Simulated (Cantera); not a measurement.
Reactions in the system Cl-F-H-Li

Standard-state values (1 bar) from the NASA 1993 polynomials, evaluated with Cantera. Values are per mole of reaction as written; species without (g) are pure solids or liquids, kept so even where they would boil at 1 bar.

2 HCl(g) + 2 LiF → 2 LiCl + H2(g) + F2(g)

```csv
T (K),ΔH° (kJ),ΔS° (J/K),ΔG° (kJ),log10 K,condensed phases
300,602.0,6.9,599.9,-104.45,"LiF(s), LiCl(s)"
1373,597.7,20.5,569.5,-21.67,"LiF(l), LiCl(l)"
1398,597.6,20.4,569.0,-21.26,"LiF(l), LiCl(l)"
1423,597.5,20.4,568.5,-20.87,"LiF(l), LiCl(l)"
1448,597.3,20.2,568.0,-20.49,"LiF(l), LiCl(l)"
1473,597.1,20.1,567.5,-20.12,"LiF(l), LiCl(l)"
1498,597.0,20.0,567.0,-19.77,"LiF(l), LiCl(l)"
1523,596.8,19.9,566.5,-19.43,"LiF(l), LiCl(l)"
1548,596.6,19.8,566.0,-19.10,"LiF(l), LiCl(l)"
1573,596.4,19.6,565.5,-18.78,"LiF(l), LiCl(l)"
1598,596.1,19.5,565.0,-18.47,"LiF(l), LiCl(l)"
1623,595.9,19.3,564.5,-18.17,"LiF(l), LiCl(l)"
```

LiF + H(g) → Li(g) + HF(g)

| T (K) | ΔH° (kJ) | ΔS° (J/K) | ΔG° (kJ) | log10 K | condensed phases |
|---|---|---|---|---|---|
| 300 | 285.7 | 162.1 | 237.0 | -41.27 | LiF(s) |
| 1373 | 230.6 | 102.2 | 90.4 | -3.44 | LiF(l) |
| 1398 | 229.8 | 101.6 | 87.8 | -3.28 | LiF(l) |
| 1423 | 229.0 | 101.0 | 85.3 | -3.13 | LiF(l) |
| 1448 | 228.2 | 100.4 | 82.8 | -2.99 | LiF(l) |
| 1473 | 227.4 | 99.9 | 80.3 | -2.85 | LiF(l) |
| 1498 | 226.6 | 99.4 | 77.8 | -2.71 | LiF(l) |
| 1523 | 225.8 | 98.8 | 75.3 | -2.58 | LiF(l) |
| 1548 | 225.0 | 98.3 | 72.8 | -2.46 | LiF(l) |
| 1573 | 224.2 | 97.8 | 70.4 | -2.34 | LiF(l) |
| 1598 | 223.4 | 97.3 | 67.9 | -2.22 | LiF(l) |
| 1623 | 222.6 | 96.8 | 65.5 | -2.11 | LiF(l) |

2 Li(g) + Cl2(g) → 2 LiCl

```tsv
T (K)	ΔH° (kJ)	ΔS° (J/K)	ΔG° (kJ)	log10 K	condensed phases
300	-1135.1	-381.9	-1020.5	177.68	LiCl(s)
1373	-1053.6	-283.3	-664.7	25.29	LiCl(l)
1398	-1052.5	-282.5	-657.6	24.57	LiCl(l)
1423	-1051.5	-281.8	-650.5	23.88	LiCl(l)
1448	-1050.5	-281.1	-643.5	23.21	LiCl(l)
1473	-1049.5	-280.4	-636.5	22.57	LiCl(l)
1498	-1048.5	-279.7	-629.5	21.95	LiCl(l)
1523	-1047.5	-279.1	-622.5	21.35	LiCl(l)
1548	-1046.6	-278.5	-615.5	20.77	LiCl(l)
1573	-1045.6	-277.8	-608.6	20.21	LiCl(l)
1598	-1044.7	-277.3	-601.6	19.67	LiCl(l)
1623	-1043.8	-276.7	-594.7	19.14	LiCl(l)
```
